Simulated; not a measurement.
Worked example: self-consistent single point of YN (Fm-3m, 2 atoms in the cell) in the unnamed code.

Method of the run: PBE (plane waves, PAW; the unnamed code).

The change in words: lattice scaled by 0.98. Reference geometry:
```
CELL_PARAMETERS angstrom
      0.00000     2.49170     2.49170
      2.49170     0.00000     2.49170
      2.49170     2.49170     0.00000
ATOMIC_POSITIONS crystal
  Y  0.00000 0.00000 0.00000
  N  0.50000 0.50000 0.50000
```

Reference input (self-consistent single point, DFT, PBE, plane waves, default PAW files): kpoints.mp_grid.grid = 6 6 6; hamiltonian.xc = pbe; hamiltonian.pseudopotentials = {kind: paw} (the program's default PAW files); scf.occupations.method = gaussian; scf.occupations.width = 0.272 eV. This run's input differs from it in these lines:

```diff
@@ -3,5 +3,5 @@
   lattice:
-    - [0.000000, 2.491696, 2.491696]
-    - [2.491696, 0.000000, 2.491696]
-    - [2.491696, 2.491696, 0.000000]
+    - [0.000000, 2.441862, 2.441862]
+    - [2.441862, 0.000000, 2.441862]
+    - [2.441862, 2.441862, 0.000000]
   atoms:
```

The program printed (abridged):

```
SCF iter   1: F=—  HF=-4236.071495 eV  |F-HF|=—  |Δ(HF+E_count)|=         —  Δρ=4.35e-4  dr2=3.56e-5  ethr=1.77e-3  ⟨swp⟩=5.1  Hψ=979  notcnv=0
all-band conjugate gradients solve this SCF's bands
preconditioner: auto → none
SCF iter   2: F=—  HF=-4236.071335 eV  |F-HF|=—  |Δ(HF+E_count)|=   1.61e-4  Δρ=2.37e-4  dr2=1.11e-5  ethr=2.23e-7  ⟨swp⟩=2.5  Hψ=472  notcnv=0
   [... lines left out ...]
SCF iter   4: F=-4236.071354 eV  HF=-4236.071354 eV  |F-HF|=2.21e-8  |Δ(HF+E_count)|=   1.82e-6  Δρ=1.96e-5  dr2=8.89e-8  ethr=4.40e-9  ⟨swp⟩=2.0  Hψ=321  notcnv=0
iter 5 did not close the SCF: its close was put off for the readings that it lacked (scf_convergence_deferred on its scf_iter line)
SCF iter   5: F=-4236.071354 eV  HF=-4236.071354 eV  |F-HF|=1.16e-10  |Δ(HF+E_count)|=   1.03e-9  Δρ=7.00e-6  dr2=7.68e-9  ethr=5.55e-10  ⟨swp⟩=2.1  Hψ=316  notcnv=0
SCF iter   6: F=-4236.071354 eV  HF=-4236.071354 eV  |F-HF|=2.73e-12  |Δ(HF+E_count)|=   1.71e-9  Δρ=4.26e-7  dr2=2.17e-11  ethr=4.80e-11  ⟨swp⟩=1.9  Hψ=586  notcnv=0
SCF 1 converged in 6 iterations: F = -4236.071354 eV  dr2 = 2.17e-11
Free energy (F): -4236.071354 eV
Internal energy: -4236.066922 eV  (E = F + TS)
E sigma→0 (E₀):  -4236.069138 eV
Entropy (-TS):   -0.004432 eV (-2.216 meV/atom)
Fermi energy:    12.119443 eV
--- Forces (eV/Å), atoms counted from 1 ---
  atom   1  Y     -0.00000000     0.00000000    -0.00000000
  atom   2  N      0.00000000    -0.00000000    -0.00000000
--- Stress (GPa, compression-positive) ---
        2.308482      -0.000000       0.000000
       -0.000000       2.308482       0.000000
       -0.000000       0.000000       2.308482
  P = ⅓ Tr σ = 2.3085 GPa (23.085 kbar)
  The stress holds the Pulay correction. Without it, at fixed plane waves, as pw.x and ABINIT print it: P = 2.0259 GPa
```

The run converged in 6 iterations. Against the reference run the free energy goes down by 13.9 meV/atom and the pressure goes from -6.71 to 2.31 GPa.

The starting cell comes from a database of computed structures (which also holds hypothetical and non-ambient phases and stackings), without a prior relaxation at this level. Its lattice was rescaled by a random factor within 2.5 % of one. For this run, on top of that: lattice scaled by 0.98. The unnamed code's pressure includes its estimate of the finite-basis (Pulay) stress.

Keys are those of the unnamed code.
